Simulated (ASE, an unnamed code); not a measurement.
A thermal frame of Li (bcc), cell Li54, with the crystal as the starting point [in the CHGNet run: it stayed crystalline; mean temperature 295 K (target 300 K); density 0.55 g/cm³], from MD with the machine-learned potential CHGNet 0.3.0 in ASE at 300 K. All values below come from r2SCAN (plane waves, PAW; the unnamed code).

| Item | Result |
|---|---|
| plane-wave cutoff | 500 eV |
| k-points | one point, (1/4, 1/4, 1/4) |
| Fermi-Dirac width | 0.086 eV |
| spin | not polarised; no spin-orbit coupling |

A check of the k-sampling: on the last frame of the same run a denser mesh moved the PBE forces by 0.013 eV/Å rms, the static pressure by -0.02 GPa and the free energy by -11 meV/atom. CHGNet's forces on these frames are only 0.81 times the DFT ones, so the atoms are displaced more than DFT's own dynamics would at this temperature.

```xyz
54
Lattice="10.4030 0.0000 0.0000 0.0000 10.4030 0.0000 0.0000 0.0000 10.4030" Properties=species:S:1:pos:R:3 pbc="T T T"
Li    -0.5784     0.2360     0.6641
Li     0.9867     1.3920     2.6051
Li    -0.5237    -0.2700     4.0797
Li     1.0728     1.4172     5.6124
Li     0.0539    -0.1155     7.6188
Li     1.4995     1.3108     9.6833
Li    -0.6267     3.6054     0.7477
Li     1.0938     5.2915     2.0536
Li    -0.3471     3.6750     4.0470
Li     1.2312     5.1779     6.2707
Li    -0.4087     3.2810     7.7190
Li     1.2384     5.2814     9.6354
Li    -0.5141     7.4087     0.4516
Li     1.4335     8.9148     2.3734
Li    -0.2005     6.8193     4.1646
Li     1.2584     8.5609     5.8931
Li    -0.4773     6.8572     7.4379
Li     1.3400     8.6763     9.5268
Li     3.5269     0.0009     0.6877
Li     4.6739     1.8769     1.9720
Li     3.1998     0.0798     4.3364
Li     4.7748     2.0479     6.0189
Li     2.9512     0.2057     7.4399
Li     4.9713     1.7754     8.9355
Li     2.7186     3.1790     0.3382
Li     4.6496     4.7469     2.2908
Li     2.7799     3.4606     4.3722
Li     4.6707     5.2325     6.0431
Li     2.5719     3.3028     7.7029
Li     4.7700     4.6404     9.3342
Li     2.9926     6.7673     0.5782
Li     4.4697     8.7451     2.4619
Li     2.7505     6.6414     3.9340
Li     4.2854     8.2871     5.7240
Li     2.7340     6.8368     7.6498
Li     4.4459     8.5638     9.0208
Li     6.5958    -0.2135     0.6557
Li     7.7225     1.4941     2.5247
Li     6.0756    -0.1885     4.2920
Li     8.1212     1.6986     5.9141
Li     6.1382    -0.1212     7.1950
Li     8.3697     1.5413     9.2224
Li     6.6880     3.3338     0.4910
Li     8.3505     5.3044     2.3690
Li     6.5094     3.3198     3.7592
Li     8.2189     5.1289     5.4178
Li     6.8476     3.5670     7.6164
Li     8.3793     5.3552     9.2721
Li     6.2556     6.6490     0.7836
Li     7.9140     8.4173     2.5347
Li     6.1305     6.7621     3.8770
Li     8.3621     8.2485     5.4915
Li     6.7134     6.6609     7.6126
Li     8.1101     8.9169     9.2393
```

**Question.** Give the forces on atoms 6, 10, 17, 18, 21, 29, 30, 32, 33, 34, 35, 42, 46, 47, 48, 54 (eV/Å), the static pressure (no kinetic part).

**Answer.** 
```json
[
 {"atom": "Li6", "Fx Fy Fz": "-0.268 -0.041 -0.245"},
 {"atom": "Li10", "Fx Fy Fz": "-0.105 -0.106 -0.497"},
 {"atom": "Li17", "Fx Fy Fz": "-0.033 0.154 0.262"},
 {"atom": "Li18", "Fx Fy Fz": "0.187 0.121 -0.156"},
 {"atom": "Li21", "Fx Fy Fz": "-0.166 0.150 -0.124"},
 {"atom": "Li29", "Fx Fy Fz": "0.178 -0.125 -0.002"},
 {"atom": "Li30", "Fx Fy Fz": "-0.209 0.380 -0.130"},
 {"atom": "Li32", "Fx Fy Fz": "0.190 -0.380 -0.030"},
 {"atom": "Li33", "Fx Fy Fz": "0.136 -0.017 0.100"},
 {"atom": "Li34", "Fx Fy Fz": "0.194 0.051 0.176"},
 {"atom": "Li35", "Fx Fy Fz": "0.133 -0.063 0.223"},
 {"atom": "Li42", "Fx Fy Fz": "-0.193 0.058 -0.150"},
 {"atom": "Li46", "Fx Fy Fz": "-0.104 0.031 0.301"},
 {"atom": "Li47", "Fx Fy Fz": "0.002 0.008 -0.131"},
 {"atom": "Li48", "Fx Fy Fz": "0.089 -0.119 0.265"},
 {"atom": "Li54", "Fx Fy Fz": "0.072 -0.216 -0.311"}
]
```
* **static pressure (no kinetic part)**: 0.52 GPa
